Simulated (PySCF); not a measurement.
Gas-phase reaction: C2H2 (acetylene) + 4 AlH(CH3)2 = 3 Al(CH3)3 + AlCH3

Energies from PySCF, thermal terms from the rigid-rotor harmonic-oscillator model, ideal gas at 1 bar. † marks an energy on the PBE0/def2-TZVP geometry and frequencies; other levels use their own. 6-31G* has spherical d functions here. All species are closed-shell singlets. B3LYP is the form with VWN-RPA correlation. AlH(CH3)2, AlCH3: computed as isolated molecules; such fragments, hydroxides, amides, oligomers or adducts are transient or little studied in the gas.

```tsv
level	ΔH°(298 K), kJ
B3LYP/6-31G*	-246
PBE0/def2-SVP†	-274
PBE0/def2-TZVP	(withheld)
LDA/def2-TZVP†	(withheld)
ωB97X-V/def2-TZVP†	-244
```

Some entries are withheld; supply them.


- PBE0/def2-TZVP, ΔH°(298 K), kJ: -267
- LDA/def2-TZVP†, ΔH°(298 K), kJ: -306
